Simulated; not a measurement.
# Bands, cutoff and cost in G0W0 for Ge2WN4 (monolayer), part 2 of 2

Wanted: a G0W0 gap for Ge2WN4 (monolayer) that is converged in bands and cutoff, or an estimate of the limit.

G0W0 on PBE, plane waves, PAW; PAW set soft_1. Known limits of the many-body steps: not at the basis limit; coarse mesh for a sheet; no spin-orbit coupling.

So far. Step 5 (657 empty bands, screening to 97.5 eV): Against the run with 6×6×1 mesh, 357 empty bands, screening to 65 eV, PAW set soft_1 files, the gap moves by +0.014 eV.

## (6) Changing the k mesh: 3×3×1 mesh, 166 empty bands, screening to 39 eV, PAW set soft_1 files

Only the mesh changes. It samples the long-range screening, which converges on its own terms. Bands and cutoff differ from the step before, so it is read against an earlier run that matches them.

The input, input.yaml:

```yaml
crystal:
  lattice:
    - [3.0225679901, 0.0, 0.0]
    - [-1.511283995, 2.6176206641, 0.0]
    - [0.0, 0.0, 38.0]
  atoms:
    - { symbol: W, position: [0.0, 0.0, 0.5] }
    - { symbol: "N", position: [0.3333333333, 0.6666666667, 0.5320268673] }
    - { symbol: "N", position: [0.3333333333, 0.6666666667, 0.4679731327] }
    - { symbol: Ge, position: [0.3333333333, 0.6666666667, 0.5814330809] }
    - { symbol: Ge, position: [0.3333333333, 0.6666666667, 0.4185669191] }
    - { symbol: "N", position: [0.6666666667, 0.3333333333, 0.5976206751] }
    - { symbol: "N", position: [0.6666666667, 0.3333333333, 0.4023793249] }
  periodic: [true, true, false]
kpoints:
  mp_grid: { grid: [3, 3, 1] }
hamiltonian:
  xc: pbe
  pseudopotentials: { kind: paw, paw: { folder: soft_1 } }
scf:
  occupations: { method: fixed }
gw:
  n_empty_bands: 166
  ecut_chi: 39.0
  qp_bands: [v2, c2]
  qp_kpoints: band_edges
  screening: { model: contour_deformation }
```

Run with:

```
dft run input.yaml --threads 4 --pin off --max-ram 17510MiB --backend cpu --events-out ev --progress --plain --runs-dir out
```

Numbers of over 12 decimals in the logs are rounded to 6 here.

What it wrote:

```text
[...]
Crystal: 7 atoms, lattice volume = 300.654 Å³
Basis set: ecut = 420 eV, 5767 PW (Γ)
Bands: 38, of which v1, the nominal top of the filled ones, is band 31 counted from 1 (30 counted from 0)
Symmetry: 12 space group operations
[...]
k-points: 3 of 9 (time reversal used)
[...]
1    32     -2.9242   -14.3866    -3.9565   -19.2124  0.7318    -2.0126    -2.0549  root
     1    33     -2.7322   -10.8119    -4.3147   -15.8540  0.7492    -1.9783    -2.0048  root
     2    30     -7.9415   -21.2871     4.1425   -17.0534  0.7079    -8.0331    -8.0327  root
     2    31     -6.1179   -20.9582     1.9476   -19.4164  0.7343    -5.7168    -5.7121  root
     2    32     -4.3190   -15.7742    -3.6836   -20.3276  0.7275    -3.4047    -3.4492  root
     2    33     -1.9135   -14.9185    -4.5022   -20.4210  0.7304    -0.8605    -0.9132  root
[key lines of the parts left out:]
SCF converged after 11 iterations
Free energy (F): -20512.975227 eV
Fermi energy:    -5.531917 eV
```

Wall time 18 s (4 threads of Arm Neoverse V1, shared host); peak memory 1.2 GiB; 66 s of CPU time.

Numbers from this step:

```yaml
bands_summed: 197
plane_waves_in_the_screening_matrix: 189
g0w0_gap_on_the_mesh: 1.346 eV
k_of_the_valence_top: 0, 0, 0
k_of_the_conduction_bottom: 0.3333, 0.3333, 0
starting_gap_on_the_mesh: 1.213 eV
least_direct_g0w0_gap_on_the_computed_points: 2.059 eV
```

Against the run with 6×6×1 mesh, 166 empty bands, screening to 39 eV, PAW set soft_1 files, the gap moves by −0.57 eV, while the start moved by −0.10 eV.

## (7) Changing the k mesh: 9×9×1 mesh, 166 empty bands, screening to 39 eV, PAW set soft_1 files

Changes to input.yaml since step 6:

```diff
@@ -15,3 +15,3 @@
 kpoints:
-  mp_grid: { grid: [3, 3, 1] }
+  mp_grid: { grid: [9, 9, 1] }
 hamiltonian:
```

What it wrote:

```text
[...]
Crystal: 7 atoms, lattice volume = 300.654 Å³
Basis set: ecut = 420 eV, 5767 PW (Γ)
Bands: 38, of which v1, the nominal top of the filled ones, is band 31 counted from 1 (30 counted from 0)
Symmetry: 12 space group operations
[...]
k-points: 12 of 81 (time reversal used)
[...]
1    33     -3.0414   -12.4025    -3.8325   -17.4991  0.7789    -1.7148    -1.7773  root
[...]
11    30     -7.9045   -21.3659     3.9535   -17.0952  0.7415    -8.2243    -8.2217  root
    11    31     -5.8865   -20.2515     1.1702   -19.4135  0.7640    -5.5560    -5.5543  root
    11    32     -4.0348   -16.6119    -2.7029   -20.3199  0.7634    -3.0026    -3.0297  root
    11    33     -1.7353   -14.7088    -4.3755   -20.3472  0.7537    -0.4024    -0.4725  root
[key lines of the parts left out:]
SCF converged after 11 iterations
Free energy (F): -20513.383197 eV
Fermi energy:    -5.354478 eV
```

The job ended after 3.7 min (4 threads; peak memory 1.6 GiB; 14 min of CPU time).

This step gave:

```
bands summed                                 : 197
plane waves in the screening matrix          : 189
G0W0 gap on the mesh                         : 1.957 eV
k of the valence top                         : 0, 0, 0
k of the conduction bottom                   : 0.3333, 0.3333, 0
starting gap on the mesh                     : 1.320 eV
least direct G0W0 gap on the computed points : 2.525 eV
```

Against the run with 3×3×1 mesh, 166 empty bands, screening to 39 eV, PAW set soft_1 files, the gap moves by +0.61 eV, while the start moved by +0.11 eV.

## (8) Convergence and cost

Times are wall times on 4 threads of Arm Neoverse V1, shared host, good to a factor of about two.

```tsv
mesh	files	frequency	bands summed	cutoff (eV)	start (eV)	G0W0 (eV)	time	host memory (GiB)
6×6×1	PAW set soft_1	contour deformation	89	19.5	1.315	2.003	28 s	0.87
6×6×1	PAW set soft_1	contour deformation	197	39	1.315	1.920	69 s	1.6
6×6×1	PAW set soft_1	contour deformation	388	65	1.315	1.882	4.2 min	3.4
6×6×1	PAW set soft_1	contour deformation	688	97.5	1.315	1.896	17 min	7.5
3×3×1	PAW set soft_1	contour deformation	197	39	1.213	1.346	18 s	1.2
9×9×1	PAW set soft_1	contour deformation	197	39	1.320	1.957	3.7 min	1.6
```

The parts of the quasiparticle energy at the two band edges (eV; QP = start + Σx + Σc − Vxc):

```tsv
run	edge	start	Σx	Σc	Vxc	Z	QP
89 bands	valence top	-5.36	-19.04	0.94	-18.78	0.78	-4.67
89 bands	conduction bottom	-4.05	-16.48	-2.46	-20.32	0.77	-2.67
197 bands	valence top	-5.36	-19.04	0.66	-18.78	0.77	-4.96
197 bands	conduction bottom	-4.05	-16.48	-2.83	-20.32	0.76	-3.04
388 bands	valence top	-5.36	-19.04	0.42	-18.78	0.76	-5.20
388 bands	conduction bottom	-4.05	-16.48	-3.11	-20.32	0.75	-3.31
688 bands	valence top	-5.36	-19.04	0.22	-18.78	0.76	-5.40
688 bands	conduction bottom	-4.05	-16.48	-3.30	-20.32	0.75	-3.51
```

## (9) Summary of results

```
89 bands, 19.5 eV  : 2.003 eV
197 bands, 39 eV   : 1.920 eV
388 bands, 65 eV   : 1.882 eV
688 bands, 97.5 eV : 1.896 eV
mesh and start     : 6×6×1, PBE
```

From 89 to 688 bands the gap moves by −0.11 eV while the time grows 36-fold. Σc changes by −0.73 eV at the valence top and −0.84 eV at the conduction bottom, so the levels themselves move more than the gap between them. The gap turns back along the series, so no limit is drawn from it. On the 3×3×1 mesh in place of 6×6×1 the gap differs by −0.57 eV, of which −0.10 eV is already in the start. On the 9×9×1 mesh in place of 6×6×1 the gap differs by +0.04 eV, of which +0.005 eV is already in the start. The 6×6×1 mesh misses a band edge: over a band path and the mesh of a run apart the PBE gap is 1.26 eV, so the G0W0 gap over the zone may lie about 0.05 eV below its value on the mesh. The mesh in the plane is coarse for a sheet; gap and any exciton binding can still move on denser ones. The many-body steps are scalar-relativistic: spin-orbit coupling is not in them.

[Paths, hosts, dates, memory and timing lines, banners, echoed tables and standing remarks are left out of the program output.]

[Logs are printed without paths, hosts, clocks, repeated set-up lines and the standing remarks that a program may print on its own settings, such as how far it seeks lower states.]

[Runs of the session that timed out or met a known fault of the program may be left out.]

[Cells called generated may have been cut or substituted from an entry of the Crystallography Open Database or the Materials Project.]

[Hosts, paths, dates, database ids (printed as entryN), source tags and the programs' standing remarks are cut or masked in the printed files.]
